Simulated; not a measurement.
## Worked example: self-consistent single point of Hf (P6_3/mmc, 4 atoms in the cell) in the unnamed code

Level of theory: PBE, PAW files (plane waves; the unnamed code).

This input was run:

Input for the unnamed code:
```yaml
crystal:
  lattice:
    - [3.236577, 0.000000, 0.000000]
    - [-1.618288, 2.802958, 0.000000]
    - [0.000000, 0.000000, 10.413709]
  atoms:
    - { symbol: Hf, position: [0.000000, 0.000000, 0.000000] }
    - { symbol: Hf, position: [0.000000, 0.000000, 0.500000] }
    - { symbol: Hf, position: [0.333333, 0.666667, 0.250000] }
    - { symbol: Hf, position: [0.666667, 0.333333, 0.750000] }
kpoints:
  mp_grid:
    grid: [15, 15, 5]
hamiltonian:
  xc: pbe
  pseudopotentials:
    paw: { folder: ./paw }
    kind: paw
scf:
  occupations:
    method: gaussian
    width: 0.2 eV
output:
  forces: true
  eigenvalues: true
  stress: true
```

Output, abridged:

```
WARN the atoms were moved onto the symmetric positions of the space group found under crystal.symmetry.tolerance 1.0e-5 (fractional …
WARN basis.ecutwfc = 420 eV, the default
Pseudopotentials: kind: paw
Pseudopotential: Hf, paw, valence charge 26
Crystal: 4 atoms, lattice volume = 94.473 Å³
Basis set: ecut = 420 eV, 1907 PW (Γ), exchange–correlation on 48×48×144 points (8 copies of the dense FFT grid, shifted against one another)
Bands: 63, of which v1, the nominal top of the filled ones, is band 52 counted from 1 (51 counted from 0)
Symmetry: 24 space group operations
Space group: P63/mmc (ITA 194), of the structure as read, at distance tolerance 4.6e-5 Å
k-points: 81 of 1125
Initial density: superposition of atomic densities (chi_scale 0.1, normalization cell)
Initial wavefunctions: pseudopotential atomic-orbital guess
Eigensolver: davidson
Functional: x = pbe(κ = 0.804, μ = 0.2195149727645171), c = pbe(β = 0.06672455060314922)
SCF iter   1: F=—  HF=-62889.060383 eV  |F-HF|=—  |Δ(HF+E_count)|=         —  Δρ=3.42e-2  dr2=1.39e0  ethr=3.10e-3  ⟨swp⟩=5.3  Hψ=15175  notcnv=0
all-band conjugate gradients solve this SCF's bands
preconditioner: auto → Kerker (q_TF=auto, 2.772 Å⁻¹)
SCF iter   2: F=—  HF=-62888.803943 eV  |F-HF|=—  |Δ(HF+E_count)|=   2.56e-1  Δρ=2.22e-2  dr2=5.76e-1  ethr=1.34e-3  ⟨swp⟩=3.2  Hψ=9470  notcnv=0  defer=147
SCF iter   3: F=—  HF=-62888.705507 eV  |F-HF|=—  |Δ(HF+E_count)|=   9.84e-2  Δρ=7.98e-3  dr2=7.55e-2  ethr=5.54e-4  ⟨swp⟩=2.1  Hψ=8249  notcnv=0  defer=145
SCF iter   4: F=—  HF=-62888.622279 eV  |F-HF|=—  |Δ(HF+E_count)|=   8.32e-2  Δρ=3.30e-3  dr2=5.01e-3  ethr=7.26e-5  ⟨swp⟩=2.3  Hψ=9314  notcnv=0  defer=145
SCF iter   5: F=—  HF=-62888.625923 eV  |F-HF|=—  |Δ(HF+E_count)|=   3.64e-3  Δρ=9.90e-4  dr2=1.05e-3  ethr=4.82e-6  ⟨swp⟩=2.4  Hψ=9389  notcnv=0  defer=145
SCF iter   6: F=—  HF=-62888.626326 eV  |F-HF|=—  |Δ(HF+E_count)|=   4.03e-4  Δρ=1.95e-4  dr2=3.09e-5  ethr=1.01e-6  ⟨swp⟩=2.3  Hψ=9275  notcnv=0  defer=145
SCF iter   7: F=—  HF=-62888.626359 eV  |F-HF|=—  |Δ(HF+E_count)|=   3.32e-5  Δρ=1.28e-4  dr2=2.15e-5  ethr=2.97e-8  ⟨swp⟩=4.1  Hψ=14161  notcnv=0  defer=217
SCF iter   8: F=—  HF=-62888.626387 eV  |F-HF|=—  |Δ(HF+E_count)|=   2.83e-5  Δρ=5.15e-5  dr2=1.75e-6  ethr=2.07e-8  ⟨swp⟩=2.3  Hψ=9279  notcnv=0  defer=217
SCF iter   9: F=—  HF=-62888.626388 eV  |F-HF|=—  |Δ(HF+E_count)|=   3.65e-7  Δρ=1.08e-5  dr2=1.04e-7  ethr=1.68e-9  ⟨swp⟩=3.1  Hψ=9218  notcnv=0  defer=217
SCF iter  10: F=-62888.626388 eV  HF=-62888.626388 eV  |F-HF|=1.24e-9  |Δ(HF+E_count)|=   6.40e-9  Δρ=2.95e-6  dr2=6.68e-9  ethr=9.62e-11  ⟨swp⟩=22.0  Hψ=41108  notcnv=0
SCF 1 converged in 10 iterations: F = -62888.626388 eV  dr2 = 6.68e-9
SCF converged after 10 iterations
Free energy (F): -62888.626388 eV
Harris-Foulkes:  -62888.626388 eV  (|F-HF|=1.24e-9)
Internal energy: -62888.523905 eV  (E = F + TS)
E sigma→0 (E₀):  -62888.575147 eV
Entropy (-TS):   -0.102482 eV (-25.621 meV/atom)
Fermi energy:    16.981549 eV
--- Per-component energies (eV) ---
  E_band       = -159.179840
  E_kinetic    = 1627.325624
  E_local      = -25831.202163  (includes V_loc(G=0)·N_el)
  E_nonlocal   = 231.960375
  E_hartree    = 12528.573514
  E_xc         = -1063.265066
  E_vxc        = -1015.144136  (∫ρ·V_xc dr)
  E_paw        = -30784.651690  (= ΣΔE_a)
  E_vpaw       = -229.272198  (= ΣTr[D̂ρ^β])
  E_aug_tail   = 0.000299  (compensation charges beyond the density's cutoff)
  E_ewald      = -19597.264798
  E_smearing   = -0.102482  (= −TS)
  E_closure    = 0.000000  (closes the sum)
  Σ components = -62888.626388   (vs F -62888.626388, Δ=0.00e0)
--- Forces (eV/Å), atoms counted from 1 ---
  atom   1  Hf     0.00000000    -0.00000000    -0.00000000
   [... zero for the other atoms too ...]
  max |Σ_I F_I| component: 1.85e-17 eV/Å
--- Stress (GPa, compression-positive) ---
       -3.702941      -0.000000       0.000000
       -0.000000      -3.702941       0.000000
        0.000000       0.000000      -4.548074
  P = ⅓ Tr σ = -3.9847 GPa (-39.847 kbar)
  The stress holds the Pulay correction. Without it, at fixed plane waves, as pw.x and ABINIT print it: P = -4.0318 GPa
--- Band table (eV; the first three rows and the last of 81) ---
  k-point 0: bands = ["-44.9911", "-44.9695", "-44.9605", "-44.9388", "-13.9752", "-13.6518", "-13.6197", "-13.3775", "-13.3775", "-13.3423", "-13.3423", "-13.3085", "-13.3085", "-13.2759", "-13.2729", "-13.2729", "5.0667", "5.0733", "5.0763", [...]
  k-point 1: bands = ["-44.9899", "-44.9742", "-44.9559", "-44.9400", "-13.9591", "-13.7437", "-13.5258", "-13.3752", "-13.3752", "-13.3482", "-13.3482", "-13.3026", "-13.3026", "-13.2940", "-13.2752", "-13.2752", "5.0671", "5.0719", "5.0784", [...]
  k-point 2: bands = ["-44.9863", "-44.9808", "-44.9492", "-44.9436", "-13.9120", "-13.8379", "-13.4265", "-13.3687", "-13.3687", "-13.3590", "-13.3590", "-13.3462", "-13.2917", "-13.2917", "-13.2818", "-13.2818", "5.0683", "5.0700", "5.0825", [...]
  k-point 80: bands = ["-44.9357", "-44.9357", "-44.9269", "-44.9269", "-13.8017", "-13.7856", "-13.7856", "-13.7612", "-13.6725", "-13.6725", "-13.6334", "-13.6334", "-13.4936", "-13.4512", "-13.4298", "-13.4298", "5.0834", "5.0834", "5.0863", [...]
```

The run converged in 10 iterations.

The starting cell was generated: these elements placed on a structure prototype, without a prior relaxation; it need not be a known phase or ordering of this composition. Its lattice was rescaled by a random factor within 2.5 % of one. Spin-orbit coupling is off. With a pressure of about -4 GPa the cell is away from its equilibrium volume at this level. The unnamed code's pressure includes its estimate of the finite-basis (Pulay) stress.

Cost on one core of a shared machine: roughly 50 s.
